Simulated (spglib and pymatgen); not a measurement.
La₅Sn₃Br: a form to analyse

This cell was written in a non-standard basis with a shifted origin.

```
La5Sn3Br
1.0
    4.88652     8.37902     0.05217
   -4.52947     2.67071    -4.68761
   -6.93210     9.64723     1.60876
Br La Sn
2 10 6
Direct
  0.81892   0.98331   0.42339
  0.81892   0.48331   0.42339
  0.08811   0.50250   0.15420
  0.81892   0.96412   0.69258
  0.54973   0.46412   0.69258
  0.81892   0.00250   0.15420
  0.08811   0.73331   0.42339
  0.15225   0.64997   0.75673
  0.15225   0.14997   0.75673
  0.54973   0.23331   0.42339
  0.48559   0.31664   0.09006
  0.48559   0.81664   0.09006
  0.20503   0.23331   0.42339
  0.43281   0.84720   0.80950
  0.20503   0.11942   0.03728
  0.81892   0.61942   0.03728
  0.43281   0.73331   0.42339
  0.81892   0.34720   0.80950
```

Question: Find the space group, the conventional cell and the occupied Wyckoff positions.

Answer: Hexagonal, point group 6/mmm, Pearson symbol hP18; the primitive cell holds 18 atoms. Sites, in one of the equivalent choices of origin:

Space group P6₃/mcm (No. 193); a = 9.700 Å, b = 9.700 Å, c = 7.044 Å, α = 90.00°, β = 90.00°, γ = 120.00°

| atom | site | symmetry | x | y | z |
|---|---|---|---|---|---|
| La | 6g | m2m | 0.2692 | 0.2692 | 0.7500 |
| La | 4d | 3.2 | 0.3333 | 0.6667 | 0.0000 |
| Sn | 6g | m2m | 0.3861 | 0.3861 | 0.2500 |
| Br | 2b | -3.m | 0.0000 | 0.0000 | 0.0000 |

Structure: Materials Project mp-569350, relaxed with DFT. (spglib and pymatgen; tolerance 0.01 Å.)
